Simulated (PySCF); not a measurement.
Gas-phase reaction: 3 H2BNH2 + 3 NH = borazine + 3 NH3

Method: PySCF energies plus ideal-gas RRHO corrections (1 bar). † marks an energy on the PBE0/def2-TZVP geometry and frequencies; other levels use their own. MP2 freezes the core. Open shells (unrestricted): NH (multiplicity 3); the rest are closed-shell singlets. B3LYP is the form with VWN-RPA correlation. H2BNH2: computed as isolated molecules; such fragments, hydroxides, amides, oligomers or adducts are transient or little studied in the gas. MP2 isn't extrapolated to the basis-set limit.

PBE0/def2-TZVP gives ΔH°(298 K) = -1424 kJ.

Task: What do MP2/def2-SVP†, B3LYP/def2-TZVP†, BLYP/def2-TZVP† give?

Result: MP2/def2-SVP†: -1430 kJ; B3LYP/def2-TZVP†: -1381 kJ; BLYP/def2-TZVP†: -1377 kJ. For scale, ΔH°(298 K) is -1424 kJ at this level, -1443 kJ at ωB97M-V/def2-TZVP†, and runs from -1916 to -871 kJ over the 18 levels computed († marks an energy on the PBE0/def2-TZVP geometry).
